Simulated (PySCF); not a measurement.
Ligands exchanged one at a time, Ge Br-OCH3. Isolated molecules, 0 K electronic values unless said otherwise. One relaxed conformer stands for each flexible species; it need not be the lowest. Strings in code marks are SMILES.

Calculation: PBE0-D3(BJ)/def2-TZVP // PBE0-D3(BJ)/def2-SVP (PySCF). Excitations are Tamm–Dancoff values on a coarser integration grid. The basis has no diffuse functions, so Rydberg states are missing or too high.

```json
[
 {"species": "0 of 4 Br replaced by OCH3 (`[Br][Ge]([Br])([Br])[Br]`)", "S1 excitation (TDA) (eV)": "[?]", "S1 oscillator strength": "0.000"},
 {"species": "1 of 4 Br replaced by OCH3", "S1 excitation (TDA) (eV)": "5.06", "S1 oscillator strength": "0.000"},
 {"species": "2 of 4 Br replaced by OCH3 (`[O]([Ge]([Br])([O]C)[Br])C` (C–O–Ge–Br torsion -179°, Br–Ge–O–C torsion 63°))", "S1 excitation (TDA) (eV)": "5.61", "S1 oscillator strength": "[?]"},
 {"species": "3 of 4 Br replaced by OCH3", "S1 excitation (TDA) (eV)": "6.34", "S1 oscillator strength": "0.004"},
 {"species": "4 of 4 Br replaced by OCH3 (`C[O][Ge]([O]C)([O]C)[O]C`)", "S1 excitation (TDA) (eV)": "6.89", "S1 oscillator strength": "0.015"}
]
```

Task: Some entries are withheld; supply them.

Result: 
- 0 of 4 Br replaced by OCH3 (`[Br][Ge]([Br])([Br])[Br]`), S1 excitation (TDA) (eV): 4.65
- 2 of 4 Br replaced by OCH3 (`[O]([Ge]([Br])([O]C)[Br])C` (C–O–Ge–Br torsion -179°, Br–Ge–O–C torsion 63°)), S1 oscillator strength: 0.000
